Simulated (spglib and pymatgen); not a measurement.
Space group Amm2 (No. 38); a = 4.274 Å, b = 17.464 Å, c = 5.425 Å, α = β = γ = 90.00°

```csv
atom,site,symmetry,x,y,z
Ce,4e,m..,0.5000,0.1243,0.4955
P,2a,mm2,0.0000,0.0000,0.2237
Pt,4d,m..,0.0000,0.1097,0.0009
Pt,4d,m..,0.0000,0.2530,0.2367
Pt,4e,m..,0.5000,0.2993,0.4933
Pt,2b,mm2,0.5000,0.5000,0.5053
Pt,2a,mm2,0.0000,0.0000,0.6318
```

### Question
Which lines does a powder of this crystal give with neutron radiation (λ = 1.5401 Å)?

### Answer
Simulated powder pattern, neutron, λ = 1.5401 Å (kinematic, ideal powder, no thermal factors, coherent scattering alone; the 30 strongest lines at most, above 1 %, up to 2θ = 90°):

| 2θ (°) | d (Å) | I/Imax (%) | hkl |
|---|---|---|---|
| 17.10 | 5.180 | 19 | (011) |
| 20.32 | 4.366 | 11 | (040) |
| 30.71 | 2.908 | 9.8 | (131) |
| 32.99 | 2.712 | 11 | (002) |
| 37.10 | 2.420 | 100 | (151) |
| 37.34 | 2.406 | 12 | (160) |
| 39.05 | 2.304 | 19 | (042) |
| 39.30 | 2.290 | 27 | (102) |
| 40.68 | 2.215 | 13 | (122) |
| 41.31 | 2.183 | 15 | (080) |
| 42.24 | 2.137 | 46 | (200) |
| 44.63 | 2.028 | 51 | (142) |
| 46.67 | 1.944 | 17 | (180) |
| 58.87 | 1.567 | 19 | (242) |
| 60.56 | 1.527 | 16 | (280) |
| 61.63 | 1.503 | 28 | (153) |
| 63.26 | 1.468 | 19 | (0 10 2) |
| 67.97 | 1.378 | 9.0 | (1 12 0) |
| 68.05 | 1.376 | 9.2 | (213) |
| 69.20 | 1.356 | 13 | (004) |
| 73.81 | 1.282 | 12 | (0 12 2) |
| 73.84 | 1.282 | 33 | (351) |
| 75.25 | 1.261 | 9.8 | (302) |
| 78.91 | 1.212 | 22 | (342) |
| 79.03 | 1.210 | 29 | (2 10 2) |
| 81.36 | 1.181 | 19 | (164) |
| 84.52 | 1.145 | 20 | (204) |
| 86.41 | 1.125 | 9.4 | (293) |
| 88.86 | 1.100 | 12 | (1 15 1) |
| 88.90 | 1.100 | 20 | (2 12 2) |

Structure: Materials Project mp-1102498, relaxed with DFT. Analysis: spglib and pymatgen, 0.01 Å.
